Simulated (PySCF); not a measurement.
Gas-phase reaction: 3 NH ⇌ NH3 + 2 N

Computed with PySCF (xtb for GFN2) and rigid-rotor harmonic-oscillator thermochemistry at 1 bar. The comparison is the NASA 1993 polynomial table, which mixes measured and estimated data. † marks an energy on the PBE0/def2-TZVP geometry and frequencies; other levels use their own. CCSD(T) freezes the core. Open shells (unrestricted): NH (multiplicity 3), N (multiplicity 4); the rest are closed-shell singlets. GFN2 has no spin-polarisation term. CCSD(T) isn't extrapolated to the basis-set limit; its ΔH°(298 K) is -190.4 kJ in def2-SVP and -183.2 kJ in def2-TZVPP. The harmonic model lacks anharmonicity and excited electronic states, which grow with temperature; levels with a mode under 35 cm⁻¹ are left out. The table's entry may be an old estimate for NH (not checked at source).

ΔH° and ΔS° at 298 K: table -172 kJ, -44 J/K; BLYP/def2-TZVP† -112 kJ, -44 J/K; CCSD(T)/def2-SVP† -190 kJ, -44 J/K; CCSD(T)/def2-TZVPP† -183 kJ, -44 J/K; GFN2-xTB -60 kJ, -44 J/K; HF/def2-TZVP† -171 kJ, -44 J/K.

**Question.** With the heat capacities included, give log10 K at 600, 1200, 1400, 1600, 2000 K for each.

**Answer.** 
```csv
T (K),table,BLYP/def2-TZVP†,CCSD(T)/def2-SVP†,CCSD(T)/def2-TZVPP†,GFN2-xTB,HF/def2-TZVP†
600,12.6,7.3,14.2,13.5,2.9,12.5
1200,5.0,2.4,5.8,5.5,0.2,4.9
1400,3.9,1.7,4.6,4.4,-0.2,3.9
1600,3.2,1.2,3.7,3.5,-0.5,3.1
2000,2.1,0.5,2.5,2.3,-0.8,2.0
```
Ten kJ in ΔG° is worth 0.87 decades in K at 600 K and 0.26 at 2000 K. Holding ΔH° and ΔS° at their 298 K values would give 2.2 (table), 0.6 (BLYP/def2-TZVP†), 2.7 (CCSD(T)/def2-SVP†) at 2000 K.
